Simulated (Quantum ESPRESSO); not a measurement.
Cs₂CaH₄, space group I4/mmm (No. 139):

```
CELL_PARAMETERS angstrom
     -2.30156     2.30156     7.75389
      2.30156    -2.30156     7.75389
      2.30156     2.30156    -7.75389
ATOMIC_POSITIONS crystal
  Cs 0.64806 0.64806 0.00000
  Cs 0.35194 0.35194 0.00000
  Ca 0.00000 0.00000 0.00000
  H  0.85148 0.85148 0.00000
  H  0.14852 0.14852 0.00000
  H  0.00000 0.50000 0.50000
  H  0.50000 0.00000 0.50000
```
The geometry is a computed Materials Project entry, not a measured one. It is Cs2CaH4 in I4/mmm; whether this form has been observed was not checked. Stability against distortions was not tested.

```
site  Wyckoff letter  site symmetry
----  --------------  -------------
Cs                 e            4mm
Ca                 a          4/mmm
H1                 e            4mm
H2                 c            mmm
```

Cores are frozen. Against all-electron runs on small test molecules, this scheme's |Vzz| missed by −3 to +1 % on H. Cs, Ca had no test against all-electron runs. Spin–orbit coupling is left out, a limit on Cs.

**Question.** Where does symmetry force the field gradient to vanish or to be axial, and what does a PBE PAW density (pw.x of a modified build of Quantum ESPRESSO, JTH datasets) with the all-electron reconstruction of Petrilli and co-workers give?

**Answer.** 
```tsv
site	by symmetry	Vzz (a.u.)	η_Q
Cs	axial, η = 0 (an axis of order 3 or more)	-0.034	0.00
Ca	axial, η = 0 (an axis of order 3 or more)	-0.109	0.00
H1	axial, η = 0 (an axis of order 3 or more)	under 0.02	–
H2	η is free	0.036	0.01
```
